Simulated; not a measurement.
Potential energy curve for OH, doublet.

Levels: UHF/cc-pVDZ; UMP2 = MP2 on UHF/cc-pVDZ, frozen core; UCCSD = unnamed code with CCSD on UHF/cc-pVDZ, frozen core; UCCSD(T) = CCSD(T) on UHF/cc-pVDZ, frozen core run with an electronic-structure code; CASSCF(7,5)/cc-pVDZ; MRCISD+Q = FIC MRCISD+Q on CASSCF(7,5)/cc-pVDZ, frozen core; NEVPT2 = SC NEVPT2 on CASSCF(7,5)/cc-pVDZ, frozen core; NEVPT4(SD) = FIC NEVPT4(SD) on CASSCF(7,5)/cc-pVDZ, frozen core; UCCSDT = CCSDT on UHF/cc-pVDZ, frozen core; UCCSDT(Q) = CCSDT(Q) on UHF/cc-pVDZ, frozen core; UKS-PBE = unrestricted PBE/cc-pVDZ; UKS-BLYP = unrestricted BLYP/cc-pVDZ; FCI = full CI/cc-pVDZ, frozen core.

All curves are set to zero at 0.99 Å and compared with full CI in the same basis at 0.99, 1.03, 1.06, 1.15, 1.23, 1.32, 1.47, 1.59, 1.73, 1.92, 2.13, 2.36, 2.62, 2.92, 3.39, 3.88 Å.

Task: Order the methods by the spread of their error (largest minus smallest) over these points.

Result: UCCSDT(Q) has the smallest spread and UHF the largest. In order (kJ/mol): UCCSDT(Q) 0.31, UCCSDT 1.48, NEVPT4(SD) 2.29, MRCISD+Q 2.88, NEVPT2 6.75, UCCSD(T) 10.69, UCCSD 18.55, UKS-PBE 52.61, UKS-BLYP 56.53, CASSCF(7,5) 58.51, UMP2 75.12, UHF 162.34.

Errors against full CI at some of the points (kJ/mol):

| method | 1.23 Å | 1.47 Å | 1.92 Å | 2.36 Å | 3.88 Å |
|---|---|---|---|---|---|
| UCCSDT(Q) | 0.0 | 0.1 | -0.1 | 0.0 | -0.2 |
| UCCSDT | 0.3 | 0.7 | 0.5 | 0.1 | -0.7 |
| NEVPT4(SD) | 0.3 | 0.7 | 0.1 | -1.0 | -1.5 |
| MRCISD+Q | 0.6 | 1.1 | 0.1 | -1.3 | -1.8 |
| NEVPT2 | 0.1 | 2.8 | 6.2 | 6.5 | 6.2 |
| UCCSD(T) | 0.7 | 3.0 | 9.8 | 5.4 | -0.9 |
| UCCSD | 2.6 | 8.2 | 14.5 | 3.5 | -3.6 |
| UKS-PBE | -11.8 | -12.1 | 12.9 | 25.5 | 38.9 |
| UKS-BLYP | -15.9 | -20.8 | 0.5 | 18.0 | 35.8 |
| CASSCF(7,5) | -6.7 | -19.8 | -44.9 | -55.2 | -58.5 |
| UMP2 | 11.9 | 72.1 | 33.9 | 5.8 | -3.0 |
| UHF | 27.8 | 18.4 | -79.1 | -116.7 | -128.1 |

The unrestricted determinant behind UHF, UMP2, UCCSD, UCCSD(T), UCCSDT, UCCSDT(Q) is spin-contaminated at 1.32 to 3.88 Å (<S²> up to 1.8, against 0.75 for a pure doublet). The unrestricted determinant behind UKS-PBE, UKS-BLYP is spin-contaminated at 1.73 to 3.88 Å (<S²> up to 1.7, against 0.75 for a pure doublet).
